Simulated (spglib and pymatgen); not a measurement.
# Nb3Si2: a form to analyse

A powder of Nb₃Si₂ is tetragonal.

Simulated powder pattern, Fe Kα, λ = 1.93735 Å (kinematic, ideal powder, no thermal factors, no anomalous dispersion; the 18 strongest lines at most, above 1 %, up to 2θ = 90°):

| 2θ (°) | I/Imax (%) |
|---|---|
| 23.43 | 3.0 |
| 37.46 | 33 |
| 39.99 | 35 |
| 46.87 | 73 |
| 47.93 | 20 |
| 50.03 | 100 |
| 54.01 | 56 |
| 62.36 | 2.2 |
| 66.76 | 19 |
| 72.61 | 12 |
| 75.07 | 3.7 |
| 79.12 | 5.4 |
| 79.14 | 8.2 |
| 79.91 | 7.8 |
| 81.52 | 19 |
| 83.90 | 23 |
| 86.29 | 8.1 |
| 88.64 | 2.0 |

Problem. Index the lines and give the lattice centring and cell parameters.

Solution. Centring P, a = b = 6.7456 Å, c = 3.5214 Å, α = β = γ = 90.00°. Lines: 23.43° (110), 37.46° (210), 39.99° (111), 46.87° (201), 47.93° (220), 50.03° (211), 54.01° (310), 62.36° (320), 66.76° (002), 72.61° (410), 75.07° (330), 79.12° (401), 79.14° (212), 79.91° (420), 81.52° (411), 83.90° (331), 86.29° (222), 88.64° (421). The structure behind the pattern has space group P4/mbm (No. 127); the lines alone need not fix it.

Structure: Materials Project mp-1078996, relaxed with DFT. (spglib and pymatgen; tolerance 0.01 Å.)
